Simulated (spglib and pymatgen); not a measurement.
```yaml
crystal:
  lattice:
    - [1.99579, -5.21635, 0.00000]
    - [1.99579, 5.21635, 0.00000]
    - [0.00000, 0.00000, 6.90954]
  atoms:
    - { symbol: Ca, position: [0.55477, 0.44523, 0.75000] }
    - { symbol: Ca, position: [0.44523, 0.55477, 0.25000] }
    - { symbol: Ga, position: [0.83476, 0.16524, 0.94287] }
    - { symbol: Ga, position: [0.16524, 0.83476, 0.05713] }
    - { symbol: Ga, position: [0.16524, 0.83476, 0.44287] }
    - { symbol: Ga, position: [0.83476, 0.16524, 0.55713] }
    - { symbol: Ni, position: [0.71909, 0.28091, 0.25000] }
    - { symbol: Ni, position: [0.28091, 0.71909, 0.75000] }
```

Problem. Convert this structure to an XYZ file.

Solution. 
```xyz
8
Lattice="1.9958 -5.2164 0.0000 1.9958 5.2164 0.0000 0.0000 0.0000 6.9095" Properties=species:S:1:pos:R:3 pbc="T T T"
Ca     1.9958    -0.5714     5.1822
Ca     1.9958     0.5714     1.7274
Ga     1.9958    -3.4925     6.5148
Ga     1.9958     3.4925     0.3947
Ga     1.9958     3.4925     3.0600
Ga     1.9958    -3.4925     3.8495
Ni     1.9958    -2.2857     1.7274
Ni     1.9958     2.2857     5.1822
```

The structure is the DFT-relaxed one (GGA, GGA+U or r2SCAN) of Materials Project entry mp-1080561. By spglib and pymatgen, symprec 0.01 Å.
